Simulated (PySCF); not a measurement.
Gas-phase reaction: 2 GaHCl₂ + N = GaCl₂NH₂ + GaCl₂

Energies from PySCF, thermal terms from the rigid-rotor harmonic-oscillator model, ideal gas at 1 bar. † marks an energy on the PBE0/def2-TZVP geometry and frequencies; other levels use their own. MP2 and CCSD(T) freeze the core. 6-31G* has spherical d functions here. Open shells (unrestricted): N (multiplicity 4), GaCl₂ (multiplicity 2); the rest are closed-shell singlets. B3LYP is the form with VWN-RPA correlation. Ga: all electrons, no relativistic terms. GaHCl₂, GaCl₂NH₂, GaCl₂: computed as isolated molecules; such fragments, hydroxides, amides, oligomers or adducts are transient or little studied in the gas. MP2 isn't extrapolated to the basis-set limit; its ΔH°(298 K) is -396.5 kJ in def2-SVP and -437.4 kJ in def2-TZVPP. CCSD(T) isn't extrapolated to the basis-set limit; its ΔH°(298 K) is -368.2 kJ in def2-SVP and -404.8 kJ in def2-TZVPP. The harmonic model lacks anharmonicity and excited electronic states, which grow with temperature; levels with a mode under 35 cm⁻¹ are left out. Soft modes under 120 cm⁻¹ make the harmonic entropy rough for GaCl₂NH₂, GaCl₂. Warning, point group unlike the PBE0 one: GaCl₂NH₂ (B3LYP/6-31G*).

| level | ΔE electronic, kJ | ΔH°(298 K), kJ | ΔS°(298 K), J/K | ΔG°(2000 K), kJ |
|---|---|---|---|---|
| B3LYP/6-31G* | -453 | -425 | -108 | -198 |
| BLYP/def2-TZVP† | -489 | -461 | -103 | -247 |
| CCSD(T)/def2-TZVPP† | -432 | -405 | -103 | -191 |
| HF/6-31G* | -198 | -167 | -115 | 72 |
| M06-2X/def2-TZVP† | -484 | -457 | -103 | -243 |
| MP2/def2-SVP† | -424 | -397 | -103 | -183 |
| MP2/def2-TZVPP† | -465 | -437 | -103 | -223 |
| PBE0/def2-SVP† | -470 | -442 | -103 | -228 |
| r2SCAN/def2-TZVP† | -464 | -436 | -103 | -222 |
| LDA/def2-TZVP† | -586 | -558 | -103 | -344 |
ΔH° is lowest at LDA/def2-TZVP† and highest at HF/6-31G*. No reference value is set beside these.
